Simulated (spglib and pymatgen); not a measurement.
Space group Pnma (No. 62); a = 9.313 Å, b = 10.756 Å, c = 9.470 Å, α = 90.00°, β = 90.00°, γ = 90.00°

| atom | site | symmetry | x | y | z |
|---|---|---|---|---|---|
| K | 8d | 1 | 0.0596 | 0.5445 | 0.2130 |
| K | 4c | .m. | 0.1340 | 0.2500 | 0.4223 |
| Ta | 4c | .m. | 0.2128 | 0.2500 | 0.9877 |
| S | 8d | 1 | 0.3335 | 0.0755 | 0.0520 |
| S | 4c | .m. | 0.1885 | 0.2500 | 0.7486 |
| S | 4c | .m. | 0.4904 | 0.2500 | 0.4121 |

**Question.** Which lines does a powder of this crystal give with Ag Kα radiation (λ = 0.560885 Å)?

**Answer.** Simulated powder pattern, Ag Kα, λ = 0.560885 Å (kinematic, ideal powder, no thermal factors, no anomalous dispersion; the 30 strongest lines at most, above 1 %, up to 2θ = 30°):

```
2θ (°)  d (Å)  I/Imax (%)          hkl
------  -----  ----------  -----------
5.69    5.650         100        (111)
5.98    5.378          26        (020)
6.79    4.735          16        (002)
6.91    4.656         9.4        (200)
7.53    4.273         9.4        (210)
9.05    3.554          28        (022)
9.14    3.520          21        (220)
9.69    3.320          30  (202)+(122)
10.20   3.155         8.3        (131)
11.17   2.880          26        (113)
11.31   2.845          20        (311)
11.33   2.841          21        (230)
11.83   2.721         7.2        (231)
11.97   2.689          14        (040)
13.61   2.368         6.3        (004)
14.03   2.296         6.6        (133)
14.14   2.278         9.4        (331)
14.16   2.276         7.5        (410)
15.27   2.110         7.8  (204)+(124)
15.43   2.090         7.2  (242)+(402)
15.75   2.047          14  (151)+(323)
16.41   1.965          13        (224)
17.13   1.883         7.2        (333)
17.64   1.829         7.2        (115)
17.87   1.805          12  (432)+(252)
18.00   1.793         6.5        (060)
18.48   1.746         8.7        (153)
18.65   1.730          11  (521)+(441)
19.45   1.660         7.0  (244)+(404)
19.59   1.648         7.3        (135)
```

Structure: Materials Project mp-18148, relaxed with DFT. Worked out with spglib and pymatgen to 0.01 Å.
